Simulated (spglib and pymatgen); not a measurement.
LuNi in Pnma

Space group Pnma (No. 62); a = 6.8869 Å, b = 4.0146 Å, c = 5.2966 Å, α = β = γ = 90.00°

```
atom  site  symmetry       x       y       z
----  ----  --------  ------  ------  ------
Lu      4c       .m.  0.3202  0.2500  0.3679
Ni      4c       .m.  0.0355  0.7500  0.3740
```

Question: Do the factor-group analysis of the Γ-point phonons.

Answer: Point group mmm, 8 atoms in the primitive cell, 24 modes. Γ = 4Ag + 2B1g + 4B2g + 2B3g + 2Au + 4B1u + 2B2u + 4B3u. Acoustic: B1u + B2u + B3u. IR active: 3B1u + B2u + 3B3u. Raman active: 4Ag + 2B1g + 4B2g + 2B3g. Silent: 2Au. (Labels as in phonopy's character tables, standard setting.)

Structure: Materials Project mp-1078899, relaxed with DFT. (spglib and pymatgen; tolerance 0.01 Å.)
